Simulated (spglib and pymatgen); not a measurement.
**Ba₃In₂Cl₂O₅: a form to analyse**

Space group I4/mmm (No. 139); a = b = 4.301 Å, c = 25.504 Å, α = β = γ = 90.00°

```tsv
atom	site	symmetry	x	y	z
Ba	4e	4mm	0.0000	0.0000	0.3387
Ba	2b	4/mmm	0.0000	0.0000	0.5000
In	4e	4mm	0.0000	0.0000	0.0824
Cl	4e	4mm	0.0000	0.0000	0.2052
O	8g	2mm.	0.0000	0.5000	0.0941
O	2a	4/mmm	0.0000	0.0000	0.0000
```

Problem. List the strongest reflections for Cu Kα radiation (λ = 1.54184 Å).

Solution. Simulated powder pattern, Cu Kα, λ = 1.54184 Å (kinematic, ideal powder, no thermal factors, no anomalous dispersion; the 30 strongest lines at most, above 1 %, up to 2θ = 90°):

| 2θ (°) | d (Å) | I/Imax (%) | hkl |
|---|---|---|---|
| 6.93 | 12.752 | 33 | (002) |
| 13.89 | 6.376 | 12 | (004) |
| 20.90 | 4.251 | 3.0 | (006) |
| 23.18 | 3.838 | 6.4 | (103) |
| 27.12 | 3.288 | 53 | (105) |
| 29.37 | 3.041 | 83 | (110) |
| 32.20 | 2.780 | 100 | (107) |
| 36.32 | 2.473 | 13 | (116) |
| 38.03 | 2.366 | 5.2 | (109) |
| 42.01 | 2.151 | 44 | (200) |
| 42.54 | 2.125 | 13 | (0 0 12) |
| 50.72 | 1.800 | 20 | (215) |
| 52.53 | 1.742 | 20 | (1 1 12) |
| 53.90 | 1.701 | 45 | (217) |
| 59.11 | 1.563 | 5.8 | (1 1 14) |
| 60.92 | 1.521 | 14 | (220) |
| 61.32 | 1.512 | 17 | (2 0 12) |
| 65.94 | 1.417 | 4.8 | (1 0 17) |
| 67.37 | 1.390 | 2.9 | (2 0 14) |
| 67.91 | 1.380 | 4.1 | (305) |
| 69.05 | 1.360 | 14 | (310) |
| 70.60 | 1.334 | 9.9 | (307) |
| 73.04 | 1.295 | 2.9 | (316) |
| 73.97 | 1.281 | 7.4 | (1 0 19) |
| 77.12 | 1.237 | 8.3 | (2 2 12) |
| 81.34 | 1.183 | 5.4 | (2 1 17) |
| 83.16 | 1.162 | 4.8 | (325) |
| 84.59 | 1.146 | 11 | (3 1 12) |
| 85.69 | 1.134 | 12 | (327) |
| 88.91 | 1.101 | 9.6 | (2 1 19) |

Structure: Materials Project mp-559933, relaxed with DFT. Analysis: spglib and pymatgen, 0.01 Å.
